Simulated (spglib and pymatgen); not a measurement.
Data:

```
TiCo2
1.0
    0.00000     3.34440     3.34440
    3.34440     0.00000     3.34440
    3.34440     3.34440     0.00000
Ti Co
2 4
Direct
  0.00000   0.00000   0.00000
  0.25000   0.25000   0.25000
  0.12500   0.62500   0.62500
  0.62500   0.62500   0.12500
  0.62500   0.12500   0.62500
  0.62500   0.62500   0.62500
```

Task: Determine the space group and list the independent atoms.

Result: Cubic, point group m-3m, Pearson symbol cF24, cubic Laves (MgCu2 type) structure; the primitive cell holds 6 atoms. Sites, in one of the equivalent choices of origin:

Space group Fd-3m, origin choice 1 (No. 227); a = b = c = 6.6888 Å, α = β = γ = 90.00°

```json
[
 {"atom": "Ti", "site": "8b", "symmetry": "-43m", "x": "0.5000", "y": "0.5000", "z": "0.5000"},
 {"atom": "Co", "site": "16c", "symmetry": ".-3m", "x": "0.1250", "y": "0.1250", "z": "0.1250"}
]
```

Coordinates from mp-695 of the Materials Project (computed, not measured). By spglib and pymatgen, symprec 0.01 Å.
